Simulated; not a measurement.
The cell below is in an arbitrary setting: basis, origin, orientation and order of atoms are not standard.

```
SiSe2
1.0
    0.97657     2.96121     1.60922
   -6.17225     0.03971     3.67261
    1.79189    -0.14948     3.01311
Se Si
2 1
Direct
  0.63191   0.35705   0.23655
  0.96524   0.75706   0.56988
  0.29858   0.55705   0.90322
```

### Question
What is the symmetry of this crystal? Give space group, standard cell and sites.

### Answer
Trigonal, point group -3m, Pearson symbol hP3, CdI2 type structure; the primitive cell holds 3 atoms. Sites, in one of the equivalent choices of origin:

Space group P-3m1 (No. 164); a = 3.509 Å, b = 3.509 Å, c = 7.182 Å, α = 90.00°, β = 90.00°, γ = 120.00°

```json
[
 {"atom": "Si", "site": "1a", "symmetry": "-3m.", "x": "0.0000", "y": "0.0000", "z": "0.0000"},
 {"atom": "Se", "site": "2d", "symmetry": "3m.", "x": "0.3333", "y": "0.6667", "z": "0.2000"}
]
```

The structure was relaxed: PBE, not spin-polarised, no dispersion term. This is a model phase: the elements were set into a structure type, and it need not exist. By spglib and pymatgen, symprec 0.01 Å.
